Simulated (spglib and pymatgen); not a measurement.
```yaml
crystal:
  lattice:
    - [10.95987, 0.00000, 0.00000]
    - [0.00000, 11.61932, 0.00000]
    - [0.00000, 0.00000, 4.48257]
  atoms:
    - { symbol: Li, position: [0.64093, 0.28218, 0.00000] }
    - { symbol: Li, position: [0.35907, 0.71782, 0.00000] }
    - { symbol: Li, position: [0.14093, 0.21782, 0.50000] }
    - { symbol: Li, position: [0.85907, 0.78218, 0.50000] }
    - { symbol: Eu, position: [0.55039, 0.85071, 0.50000] }
    - { symbol: Eu, position: [0.44961, 0.14929, 0.50000] }
    - { symbol: Eu, position: [0.05039, 0.64929, 0.00000] }
    - { symbol: Eu, position: [0.94961, 0.35071, 0.00000] }
    - { symbol: Eu, position: [0.17826, 0.92939, 0.50000] }
    - { symbol: Eu, position: [0.82174, 0.07061, 0.50000] }
    - { symbol: Eu, position: [0.67826, 0.57061, 0.00000] }
    - { symbol: Eu, position: [0.32174, 0.42939, 0.00000] }
    - { symbol: Ge, position: [0.74437, 0.85919, 0.00000] }
    - { symbol: Ge, position: [0.25563, 0.14081, 0.00000] }
    - { symbol: Ge, position: [0.24437, 0.64081, 0.50000] }
    - { symbol: Ge, position: [0.75563, 0.35919, 0.50000] }
    - { symbol: Ge, position: [0.88906, 0.54411, 0.50000] }
    - { symbol: Ge, position: [0.11094, 0.45589, 0.50000] }
    - { symbol: Ge, position: [0.38906, 0.95589, 0.00000] }
    - { symbol: Ge, position: [0.61094, 0.04411, 0.00000] }
    - { symbol: Ge, position: [0.97084, 0.89697, 0.00000] }
    - { symbol: Ge, position: [0.02916, 0.10303, 0.00000] }
    - { symbol: Ge, position: [0.47084, 0.60303, 0.50000] }
    - { symbol: Ge, position: [0.52916, 0.39697, 0.50000] }
```

Compute the reciprocal basis b1, b2, b3 (a_i·b_j = 2π δ_ij).

rows in 1/Å:
```
0.5733  0.0000  0.0000
0.0000  0.5408  0.0000
0.0000  0.0000  1.4017
```

Zone volume 0.4345 Å⁻³.

Reduce the Γ-centred 4×4×10 Monkhorst–Pack mesh by symmetry and time reversal: how many points are left?

54 of 160.

Structure: Materials Project mp-637249, relaxed with DFT. By spglib and pymatgen, symprec 0.01 Å.
